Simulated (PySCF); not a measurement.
Gas-phase reaction: 2 GaBr + 3 Cl2 → 2 GaCl3 + Br2

Method: PySCF energies plus ideal-gas RRHO corrections (1 bar). † marks an energy on the PBE0/def2-TZVP geometry and frequencies; other levels use their own. All species are closed-shell singlets. Br, Ga: all electrons, no relativistic terms.

PBE0/def2-TZVP gives ΔH°(298 K) = -805 kJ.

Question: What do PBE/def2-SVP, HF/def2-TZVP†, ωB97M-V/def2-TZVP† give?

Answer: PBE/def2-SVP: -815 kJ; HF/def2-TZVP†: -868 kJ; ωB97M-V/def2-TZVP†: -805 kJ. For scale, ΔH°(298 K) is -805 kJ at this level, -805 kJ at ωB97M-V/def2-TZVP†, and runs from -973 to -679 kJ over the 20 levels computed († marks an energy on the PBE0/def2-TZVP geometry).
